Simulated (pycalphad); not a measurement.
An equivalent pycalphad script:

```python
from pycalphad import Database, equilibrium, calculate, variables as v
import numpy as np
db = Database('COST507.tdb')
comps = ['W', 'TI', 'VA']
phases = ['BCC_A2', 'HCP_A3', 'LIQUID']
eq = equilibrium(db, comps, phases, {v.X('TI'): 0.0369, v.T: np.arange(3850, 499, -75), v.P: 101325, v.N: 1}, output=['HM', 'SM'])
```

CALPHAD calculation (pycalphad, COST 507 light-alloy database (1999)), 1 atm. No gas phase is included, though pure Ti would boil below 3577 °C. The database dates from 1999; later assessments differ in places, in temperatures and in the compounds included. Amounts are mole fractions of atoms. Kinetics are ignored, which matters at the lower temperatures.

Results at three of the temperatures:

```
T = 3400.00 K, P = 101325 Pa, N = 1 mol of atoms
G = -255267 J/mol, H = 102266 J/mol, S = 105.16 J/(mol K)  (SER reference)
chemical potentials (J/mol): W -252917, Ti -316600
phase             fraction       x(W)      x(Ti)
BCC_A2              1.0000     0.9631     0.0369
```

```
T = 2950.00 K, P = 101325 Pa, N = 1 mol of atoms
G = -209366 J/mol, H = 82253 J/mol, S = 98.85 J/(mol K)  (SER reference)
chemical potentials (J/mol): W -207394, Ti -260840
phase             fraction       x(W)      x(Ti)
BCC_A2              1.0000     0.9631     0.0369
```

```
T = 1000.00 K, P = 101325 Pa, N = 1 mol of atoms
G = -46326 J/mol, H = 18285 J/mol, S = 64.61 J/(mol K)  (SER reference)
chemical potentials (J/mol): W -45774, Ti -60729
phase             fraction       x(W)      x(Ti)
BCC_A2              1.0000     0.9631     0.0369
```

Changes of the phase set, refined by bisection:

| T (°C) | phases above | phases below |
|---|---|---|
| 3365.7 | liquid | bcc + liquid |
| 3216.2 | bcc + liquid | bcc |

BCC_A2 is bcc.
